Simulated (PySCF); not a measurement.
C2H4F, SMILES [CH2]CF, multiplicity 2. Atoms are numbered in the order given.

```xyz
7

C      1.2239     0.0907     0.2279
C     -0.2299     0.3084     0.3656
F     -0.9306    -0.4109    -0.6195
H      1.6007    -0.9054     0.0322
H      1.9254     0.8973     0.3970
H     -0.4985     1.3627     0.2554
H     -0.6157    -0.0513     1.3301
```
Charge 0, spin multiplicity 2.

Coordinates come from a TPSSh-D3(BJ)/def2-TZVP optimisation. The isomer is the one that the SMILES or the coordinates give; other isomers of the formula were not compared.

All values below come from TPSSh-D3(BJ)/def2-TZVP (PySCF 2.14.0).

Frequencies are harmonic and unscaled.

| mode | ν (cm⁻¹) | IR (km/mol) | moving atoms (share of kinetic energy) |
|---|---|---|---|
| 1 | 84 | 2.2 | H 93 % |
| 2 | 398 | 13.0 | H 47 %, C 27 %, F 26 % |
| 3 | 518 | 41.9 | H 59 %, C 33 % |
| 4 | 814 | 7.4 | H 71 %, C 19 %, F 10 % |
| 5 | 967 | 73.7 | C 52 %, F 26 %, H 21 % |
| 6 | 1066 | 49.7 | C 65 %, H 26 %, F 8 % |
| 7 | 1138 | 2.6 | H 50 %, C 48 % |
| 8 | 1247 | 2.7 | H 93 % |
| 9 | 1391 | 8.5 | H 81 %, C 17 % |
| 10 | 1463 | 5.9 | H 83 %, C 17 % |
| 11 | 1496 | 1.3 | H 92 %, C 8 % |
| 12 | 2974 | 34.8 | H 94 % |
| 13 | 3059 | 29.7 | H 92 %, C 8 % |
| 14 | 3148 | 3.8 | H 96 % |
| 15 | 3257 | 5.8 | H 89 %, C 11 % |
